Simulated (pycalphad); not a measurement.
Computed with pycalphad from the COST 507 light-alloy database (1999), at 1 atm. The database dates from 1999; later assessments differ in places, in temperatures and in the compounds included. Phase fractions are per mole of atoms.

Problem. Give the equilibrium state of Al-46.38Zr (at.%) at 1102 °C.

Solution. 
```
T = 1375.00 K, P = 101325 Pa, N = 1 mol of atoms
G = -108274 J/mol, H = -12387 J/mol, S = 69.74 J/(mol K)  (SER reference)
chemical potentials (J/mol): Al -110208, Zr -106038
phase             fraction      x(Al)      x(Zr)
ALZR                0.6380     0.5000     0.5000
AL3ZR2              0.3620     0.6000     0.4000
```

Problem. Give the equilibrium state of Al-46.38Zr (at.%) at 1327 °C.

Solution. AL3ZR2, fraction 0.590, with 40.0 Zr at.%; AL4ZR5, fraction 0.410, with 55.6 Zr at.%.

Database names, with the compositions (at.%) that they take in these runs: AL3ZR2: Al 60 Zr 40; AL4ZR5: Zr 56 Al 44; ALZR: Al 50 Zr 50.
